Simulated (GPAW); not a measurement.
# Screening of a field by 2H-NbOSe monolayer

How does 2H-NbOSe monolayer screen a perpendicular field?

Main program and level: GPAW 26.7.0; GPAW, PAW setups; layer in a repeated cell with vacuum, relaxation of atoms and in-plane cell, in the first sound run; inputs show where later runs differ.

**1. The structure**

The cell holds 3 atoms: 1 Se, 1 Nb and 1 O. Cell: a = 3.210 Å, b = 3.210 Å, c = 17.059 Å, α = 90.0°, β = 90.0°, γ = 120.0°. Vacuum lies along c.

Structure file:

```cif
data_structure
_symmetry_space_group_name_H-M 'P 1'
_symmetry_Int_Tables_number 1
_cell_length_a 3.2102
_cell_length_b 3.2102
_cell_length_c 17.0593
_cell_angle_alpha 90.000
_cell_angle_beta 90.000
_cell_angle_gamma 120.000
_cell_volume 152.25
loop_
_atom_site_label
_atom_site_type_symbol
_atom_site_fract_x
_atom_site_fract_y
_atom_site_fract_z
_atom_site_occupancy
Se1 Se 0.33333 0.66667 0.41033 1
Nb2 Nb 0.00000 0.00000 0.52510 1
O3 O 0.33333 0.66667 0.58967 1
```

**2. Relaxation**

Forces are removed first; all later runs use this geometry.

run.py reads:

```python
import json
import numpy as np
from ase import Atoms
from ase.filters import FrechetCellFilter
from ase.optimize import BFGS
from gpaw import GPAW, PW

slab = Atoms(
    ['Se', 'Nb', 'O'],
    positions=[
        [-0.00000, 1.85343, 7.00000],
        [0.00000, 0.00000, 8.95786],
        [-0.00000, 1.85343, 10.05929]],
    cell=[[3.21023, 0.0, 0.0], [-1.60512, 2.78014, 0.0], [0.0, 0.0, 17.0593]],
    pbc=[True, True, True])

slab.calc = GPAW(mode=PW(600), xc='PBE', kpts={'size': (12, 12, 1), 'gamma': True},
                 occupations={'name': 'fermi-dirac', 'width': 0.05}, nbands='160%',
                 convergence={'density': 1e-05}, maxiter=200,
                 symmetry={'tolerance': 1e-3}, txt='slab.txt')
result = {}
# The in-plane cell is free; stress needs a cell that repeats along all three vectors
path = []
opt = BFGS(FrechetCellFilter(slab, mask=[1, 1, 0, 0, 0, 1]), maxstep=0.2)
opt.attach(lambda: path.append((slab.get_potential_energy(), slab.positions.tolist(), slab.get_forces().tolist())))
result['relaxed'] = bool(opt.run(fmax=0.02, steps=45))
result['path'] = path
result['cell'] = slab.cell.tolist()
print('in-plane lattice', slab.cell.cellpar().round(4)[[0, 1, 5]])
energy = slab.get_potential_energy()
fermi = slab.calc.get_fermi_level()
v = slab.calc.get_electrostatic_potential().mean((0, 1)) - fermi
n = slab.calc.get_pseudo_density().mean((0, 1))
L = slab.cell[2, 2]
z = np.arange(len(v)) * L / len(v)
low, high = slab.positions[:, 2].min(), slab.positions[:, 2].max()
below, above = np.interp([low - 4.8, high + 4.8], z, v)
slopes = [np.interp(x, z, np.gradient(v, z)) for x in (low - 4.8, high + 4.8)]
eps = np.array([[slab.calc.get_eigenvalues(k, s) for k in range(len(slab.calc.get_ibz_k_points()))]
                for s in range(slab.calc.get_number_of_spins())]) - fermi
top, bottom = eps[eps < 0].max(), eps[eps > 0].min()
dipole = slab.get_dipole_moment()[2]
print(f'energy {energy:.4f} eV, Fermi level {fermi:.4f} eV, dipole {dipole:.5f} e A')
print(f'potential 4.8 A off the faces, from the Fermi level: lower {below:.4f} eV, upper {above:.4f} eV')
print(f'slope of the potential there: lower {slopes[0]:.5f}, upper {slopes[1]:.5f} eV/A')
print(f'nearest levels on the mesh: {top:.4f} and {bottom:.4f} eV')
print('magnetic moment', round(slab.get_magnetic_moment(), 3))
result.update(energy=energy, fermi=fermi, dipole=dipole, below=below, above=above, slopes=slopes, edges=[top, bottom],
              z=z.tolist(), v=v.tolist(), n=n.tolist(), positions=slab.positions.tolist(),
              forces=slab.get_forces(apply_constraint=False).tolist(), moments=slab.get_magnetic_moments().tolist())
json.dump(result, open('result.json', 'w'))
```

The run is started by

```
$ OMP_NUM_THREADS=1 OPENBLAS_NUM_THREADS=1 python run.py
```

Output:

```text
Step          Energy          fmax
BFGS:    0      -23.241114        1.831191
BFGS:    1      -23.330232        1.475588
BFGS:    2      -23.442359        0.431611
BFGS:    3      -23.452865        0.222525
BFGS:    4      -23.456566        0.172510
BFGS:    5      -23.468024        0.027882
BFGS:    6      -23.468043        0.011537
in-plane lattice [  3.1992   3.1992 120.0001]
energy -23.4487 eV, Fermi level -1.0651 eV, dipole -0.02095 e A
potential 4.8 A off the faces, from the Fermi level: lower 5.3423 eV, upper 5.4585 eV
slope of the potential there: lower -0.02546, upper -0.02479 eV/A
nearest levels on the mesh: -0.0008 and 0.0434 eV
magnetic moment 0.0
```

The job ended after 3.9 min (1 thread of Arm Neoverse V1, shared host; peak memory 0.37 GiB).

Numbers from this step:

```
dipole along the normal                    : -0.02095 e·Å
levels nearest the Fermi level on the mesh : -7.91e-4, 0.04336 eV from the Fermi level
```

Electrostatic potential energy of an electron (without an applied field's), less the Fermi level, planar mean against z:

z (Å), electrostatic potential energy of an electron (without an applied field's), less the Fermi level, planar mean (eV) and a bar from the least value:
```
      0.0        5.4 ##############################
      0.5        5.4 ##############################
      1.0        5.4 ##############################
      1.5        5.4 ##############################
      2.0        5.4 ##############################
      2.5        5.3 ##############################
      3.0        5.3 ##############################
      3.5        5.3 ##############################
      4.0        5.3 ##############################
      4.5        5.3 ##############################
      5.0        5.2 ##############################
      5.5        4.8 #############################
      6.0        3.3 ############################
      6.5       -3.4 ####################
      7.0      -20.1 ##
      7.5      -11.9 ###########
      8.0       -4.0 ####################
      8.5      -13.2 ##########
      9.0      -22.4 
      9.5      -12.7 ##########
     10.0      -10.7 #############
     10.5        2.0 ##########################
     11.0        5.0 #############################
     11.5        5.4 ##############################
     12.0        5.5 ##############################
     12.5        5.5 ##############################
     13.0        5.5 ##############################
     13.5        5.5 ##############################
     14.0        5.5 ##############################
     14.5        5.5 ##############################
     15.0        5.5 ##############################
     15.5        5.4 ##############################
     16.0        5.4 ##############################
     16.5        5.4 ##############################
```

The pseudo valence density, planar mean by z:

z (Å), pseudo valence density, planar mean (e/Å³) and a bar:
```
      3.5       0.00 
      4.0       0.00 
      4.5       0.00 
      5.0       0.00 
      5.5       0.02 #
      6.0       0.10 ##
      6.5       0.32 #######
      7.0       0.27 ######
      7.5       0.47 ##########
      8.0       0.39 #########
      8.5       0.69 ###############
      9.0       1.34 ##############################
      9.5       0.86 ###################
     10.0       0.85 ###################
     10.5       0.28 ######
     11.0       0.04 #
     11.5       0.01 
     12.0       0.00 
     12.5       0.00 
     13.0       0.00
```

The relaxation lowered the energy of the cell by 0.229 eV (energies extrapolated to zero smearing; the optimiser's log prints free energies). The largest force left on a free atom is 0.012 eV/Å.

**3. Plane waves, PBE**

The work function is the vacuum plateau of the electrostatic potential less the Fermi level; a dipole layer lets the two faces have plateaus of their own.

This step: GPAW, PAW setups; slab in vacuum (GPAW 26.7.0).

The cell differs from the one that the last finished run ended in (c 17.059 → 16.822 Å).

Changes to run.py since step 2:

```diff
@@ -3,4 +3,2 @@
 from ase import Atoms
-from ase.filters import FrechetCellFilter
-from ase.optimize import BFGS
 from gpaw import GPAW, PW
@@ -10,21 +8,14 @@
     positions=[
-        [-0.00000, 1.85343, 7.00000],
-        [0.00000, 0.00000, 8.95786],
-        [-0.00000, 1.85343, 10.05929]],
-    cell=[[3.21023, 0.0, 0.0], [-1.60512, 2.78014, 0.0], [0.0, 0.0, 17.0593]],
-    pbc=[True, True, True])
+        [-0.00000, 1.84707, 7.00000],
+        [0.00000, 0.00000, 8.82924],
+        [-0.00000, 1.84707, 9.82227]],
+    cell=[[3.19921, -0.0, 0.0], [-1.59961, 2.7706, 0.0], [0.0, 0.0, 16.8223]],
+    pbc=[True, True, False])
 
-slab.calc = GPAW(mode=PW(600), xc='PBE', kpts={'size': (12, 12, 1), 'gamma': True},
+slab.calc = GPAW(mode=PW(500), xc='PBE', kpts={'size': (12, 12, 1), 'gamma': True},
                  occupations={'name': 'fermi-dirac', 'width': 0.05}, nbands='160%',
                  convergence={'density': 1e-05}, maxiter=200,
+                 poissonsolver={'dipolelayer': 'xy'},
                  symmetry={'tolerance': 1e-3}, txt='slab.txt')
 result = {}
-# The in-plane cell is free; stress needs a cell that repeats along all three vectors
-path = []
-opt = BFGS(FrechetCellFilter(slab, mask=[1, 1, 0, 0, 0, 1]), maxstep=0.2)
-opt.attach(lambda: path.append((slab.get_potential_energy(), slab.positions.tolist(), slab.get_forces().tolist())))
-result['relaxed'] = bool(opt.run(fmax=0.02, steps=45))
-result['path'] = path
-result['cell'] = slab.cell.tolist()
-print('in-plane lattice', slab.cell.cellpar().round(4)[[0, 1, 5]])
 energy = slab.get_potential_energy()
```

Output:

```text
energy -23.1022 eV, Fermi level -1.0061 eV, dipole -0.01509 e A
potential 4.8 A off the faces, from the Fermi level: lower 5.2497 eV, upper 5.5610 eV
slope of the potential there: lower -0.00012, upper 0.00073 eV/A
nearest levels on the mesh: -0.0004 and 0.0437 eV
magnetic moment 0.0
```

The job ended after 36 s (1 thread; peak memory 0.23 GiB).

This step gave:

| Item | Value |
| --- | --- |
| dipole along the normal | -0.01509 e·Å |
| levels nearest the Fermi level on the mesh | -4.04e-4, 0.04366 eV from the Fermi level |
| upper work function | 5.561 eV |
| lower work function | 5.250 eV |

Electrostatic potential energy of an electron (without an applied field's), less the Fermi level, planar mean against z:

| z (Å) | electrostatic potential energy of an electron (without an applied field's), less the Fermi level, planar mean (eV) |
| --- | --- |
| 0 | 5.41 |
| 1 | 5.25 |
| 2 | 5.25 |
| 3 | 5.25 |
| 4 | 5.24 |
| 5 | 5.11 |
| 6 | 2.37 |
| 7 | -21.8 |
| 8 | -4.92 |
| 9 | -20.9 |
| 10 | -7.25 |
| 11 | 5.18 |
| 12 | 5.55 |
| 13 | 5.56 |
| 14 | 5.56 |
| 15 | 5.56 |
| 16 | 5.56 |

Table of pseudo valence density, planar mean by z:

| z (Å) | pseudo valence density, planar mean (e/Å³) |
| --- | --- |
| 0.00 | 0 |
| 0.37 | 0 |
| 0.93 | 1.8e-6 |
| 1.31 | 2.1e-6 |
| 1.87 | 0 |
| 2.24 | 0 |
| 2.62 | 3.2e-6 |
| 3.18 | 2.9e-5 |
| 3.55 | 8.6e-5 |
| 4.11 | 4.6e-4 |
| 4.49 | 0.00144 |
| 4.86 | 0.00453 |
| 5.42 | 0.0254 |
| 5.79 | 0.0778 |
| 6.36 | 0.314 |
| 6.73 | 0.371 |
| 7.10 | 0.268 |
| 7.66 | 0.432 |
| 8.04 | 0.400 |
| 8.60 | 1.09 |
| 8.97 | 1.30 |
| 9.53 | 0.851 |
| 9.91 | 0.847 |
| 10.28 | 0.376 |
| 10.84 | 0.0473 |
| 11.21 | 0.0120 |
| 11.78 | 0.00166 |
| 12.15 | 4.4e-4 |
| 12.52 | 1.2e-4 |
| 13.08 | 2.0e-5 |
| 13.46 | 8.2e-6 |
| 14.02 | 0 |
| 14.39 | 0 |
| 14.77 | 0 |
| 15.33 | 0 |
| 15.70 | 0 |
| 16.26 | 0 |
| 16.64 | 0 |

The potential is flat to 7.3e-4 eV/Å where it is read, so the vacuum is wide enough.

**4. Field on**

A uniform field along the normal polarises the slab; the atoms stay fixed, so this is the electronic response alone.

Changes to run.py since step 3:

```diff
@@ -4,2 +4,3 @@
 from gpaw import GPAW, PW
+from gpaw.external import ConstantElectricField
 
@@ -18,2 +19,3 @@
                  poissonsolver={'dipolelayer': 'xy'},
+                 external=ConstantElectricField(-0.2, [0, 0, 1]),
                  symmetry={'tolerance': 1e-3}, txt='slab.txt')
```

Output:

```text
energy -23.1096 eV, Fermi level -0.9711 eV, dipole -0.05940 e A
potential 4.8 A off the faces, from the Fermi level: lower 4.7490 eV, upper 5.9603 eV
slope of the potential there: lower -0.00010, upper 0.00073 eV/A
nearest levels on the mesh: -0.0020 and 0.0448 eV
magnetic moment 0.0
```

Wall time 2.2 min (1 thread); peak memory 0.38 GiB.

This step gave:

- dipole along the normal: -0.05940 e·Å
- levels nearest the Fermi level on the mesh: -0.001955, 0.04478 eV from the Fermi level
- potential below the slab, the applied field's own ramp left out: 4.749 eV from the Fermi level
- potential above the slab, the applied field's own ramp left out: 5.960 eV from the Fermi level

Electrostatic potential energy of an electron (without an applied field's), less the Fermi level, planar mean against z:

| z (Å) | electrostatic potential energy of an electron (without an applied field's), less the Fermi level, planar mean (eV) |
| --- | --- |
| 0 | 5.35 |
| 1 | 4.75 |
| 2 | 4.75 |
| 3 | 4.75 |
| 4 | 4.74 |
| 5 | 4.62 |
| 6 | 1.94 |
| 7 | -22.1 |
| 8 | -4.98 |
| 9 | -20.8 |
| 10 | -6.96 |
| 11 | 5.57 |
| 12 | 5.94 |
| 13 | 5.96 |
| 14 | 5.96 |
| 15 | 5.96 |
| 16 | 5.96 |

Force by atom:

| atom | x (eV/Å) | y (eV/Å) | z (eV/Å) | size |
| --- | --- | --- | --- | --- |
| Se1 | 0.0000 | 0.0000 | -0.0085 | 0.0085 |
| Nb2 | 0.0000 | 0.0000 | -0.0602 | 0.0602 |
| O3 | 0.0001 | 0.0000 | 0.0913 | 0.0913 |

The dipole is now -0.0594 e Å, against -0.015 in the run without a field.

**5. In a field**

Changes to run.py since step 4:

```diff
@@ -19,3 +19,3 @@
                  poissonsolver={'dipolelayer': 'xy'},
-                 external=ConstantElectricField(-0.2, [0, 0, 1]),
+                 external=ConstantElectricField(-0.1, [0, 0, 1]),
                  symmetry={'tolerance': 1e-3}, txt='slab.txt')
```

Output:

```text
energy -23.1048 eV, Fermi level -0.9883 eV, dipole -0.03736 e A
potential 4.8 A off the faces, from the Fermi level: lower 4.9988 eV, upper 5.7603 eV
slope of the potential there: lower -0.00011, upper 0.00073 eV/A
nearest levels on the mesh: -0.0012 and 0.0442 eV
magnetic moment 0.0
```

The job ended after 2.2 min (1 thread; peak memory 0.38 GiB).

Numbers from this step:

```yaml
dipole_along_the_normal: -0.03736 e·Å
levels_nearest_the_fermi_level_on_the_mesh: -0.001162, 0.04421 eV from the Fermi level
potential_below_the_slab_the_applied_field_s_own_ramp_left_out: 4.999 eV from the Fermi level
potential_above_the_slab_the_applied_field_s_own_ramp_left_out: 5.760 eV from the Fermi level
```

Electrostatic potential energy of an electron (without an applied field's), less the Fermi level, planar mean against z:

| z (Å) | electrostatic potential energy of an electron (without an applied field's), less the Fermi level, planar mean (eV) |
| --- | --- |
| 0 | 5.38 |
| 1 | 5.00 |
| 2 | 5.00 |
| 3 | 5.00 |
| 4 | 4.99 |
| 5 | 4.87 |
| 6 | 2.15 |
| 7 | -21.9 |
| 8 | -4.95 |
| 9 | -20.9 |
| 10 | -7.10 |
| 11 | 5.37 |
| 12 | 5.75 |
| 13 | 5.76 |
| 14 | 5.76 |
| 15 | 5.76 |
| 16 | 5.76 |

Force by atom:

| atom | x (eV/Å) | y (eV/Å) | z (eV/Å) | size |
| --- | --- | --- | --- | --- |
| Se1 | 0.0000 | 0.0000 | -0.0084 | 0.0084 |
| Nb2 | 0.0000 | 0.0000 | -0.0259 | 0.0259 |
| O3 | 0.0001 | 0.0000 | 0.0561 | 0.0561 |

The dipole is now -0.0374 e Å, against -0.015 in the run without a field.

**6. In a field**

Changes to run.py since step 5:

```diff
@@ -19,3 +19,3 @@
                  poissonsolver={'dipolelayer': 'xy'},
-                 external=ConstantElectricField(-0.1, [0, 0, 1]),
+                 external=ConstantElectricField(-0.05, [0, 0, 1]),
                  symmetry={'tolerance': 1e-3}, txt='slab.txt')
```

Output:

```text
energy -23.1032 eV, Fermi level -0.9971 eV, dipole -0.02634 e A
potential 4.8 A off the faces, from the Fermi level: lower 5.1241 eV, upper 5.6605 eV
slope of the potential there: lower -0.00012, upper 0.00073 eV/A
nearest levels on the mesh: -0.0008 and 0.0439 eV
magnetic moment 0.0
```

The job ended after 2.2 min (1 thread; peak memory 0.38 GiB).

Electrostatic potential energy of an electron (without an applied field's), less the Fermi level, planar mean against z:

z (Å), electrostatic potential energy of an electron (without an applied field's), less the Fermi level, planar mean (eV) and a bar from the least value:
```
      0.0        5.4 ##############################
      0.5        5.1 #############################
      1.0        5.1 #############################
      1.5        5.1 #############################
      2.0        5.1 #############################
      2.5        5.1 #############################
      3.0        5.1 #############################
      3.5        5.1 #############################
      4.0        5.1 #############################
      4.5        5.1 #############################
      5.0        5.0 #############################
      5.5        4.5 #############################
      6.0        2.3 ##########################
      6.5       -6.9 ################
      7.0      -21.9 
      7.5       -8.3 ###############
      8.0       -4.9 ##################
      8.5      -16.8 #####
      9.0      -20.9 #
      9.5      -11.6 ###########
     10.0       -7.2 ################
     10.5        3.4 ############################
     11.0        5.3 ##############################
     11.5        5.6 ##############################
     12.0        5.6 ##############################
     12.5        5.7 ##############################
     13.0        5.7 ##############################
     13.5        5.7 ##############################
     14.0        5.7 ##############################
     14.5        5.7 ##############################
     15.0        5.7 ##############################
     15.5        5.7 ##############################
     16.0        5.7 ##############################
     16.5        5.6 ##############################
```

**7. Field on**

Changes to run.py since step 6:

```diff
@@ -19,3 +19,3 @@
                  poissonsolver={'dipolelayer': 'xy'},
-                 external=ConstantElectricField(-0.05, [0, 0, 1]),
+                 external=ConstantElectricField(0.05, [0, 0, 1]),
                  symmetry={'tolerance': 1e-3}, txt='slab.txt')
```

Output:

```text
energy -23.1017 eV, Fermi level -1.0152 eV, dipole -0.00428 e A
potential 4.8 A off the faces, from the Fermi level: lower 5.3756 eV, upper 5.4616 eV
slope of the potential there: lower -0.00013, upper 0.00073 eV/A
nearest levels on the mesh: -0.0000 and 0.0000 eV
magnetic moment 0.0
```

The job ended after 2.2 min (1 thread; peak memory 0.38 GiB).

Table of electrostatic potential energy of an electron (without an applied field's), less the Fermi level, planar mean by z:

z (Å), electrostatic potential energy of an electron (without an applied field's), less the Fermi level, planar mean (eV) and a bar from the least value:
```
      0.0        5.4 ##############################
      0.5        5.4 ##############################
      1.0        5.4 ##############################
      1.5        5.4 ##############################
      2.0        5.4 ##############################
      2.5        5.4 ##############################
      3.0        5.4 ##############################
      3.5        5.4 ##############################
      4.0        5.4 ##############################
      4.5        5.3 ##############################
      5.0        5.2 ##############################
      5.5        4.7 #############################
      6.0        2.5 ###########################
      6.5       -6.7 #################
      7.0      -21.7 
      7.5       -8.3 ###############
      8.0       -4.9 ###################
      8.5      -16.8 #####
      9.0      -21.0 #
      9.5      -11.7 ###########
     10.0       -7.3 ################
     10.5        3.2 ###########################
     11.0        5.1 ##############################
     11.5        5.4 ##############################
     12.0        5.4 ##############################
     12.5        5.5 ##############################
     13.0        5.5 ##############################
     13.5        5.5 ##############################
     14.0        5.5 ##############################
     14.5        5.5 ##############################
     15.0        5.5 ##############################
     15.5        5.5 ##############################
     16.0        5.5 ##############################
     16.5        5.5 ##############################
```

(Continued in part 2 of 2.)

[Logs are printed without paths, hosts, clocks, repeated set-up lines and the standing remarks that a program may print on its own settings, such as how far it seeks lower states.]

[Hosts, paths, dates, database ids (printed as entryN), source tags and the programs' standing remarks are cut or masked in the printed files.]
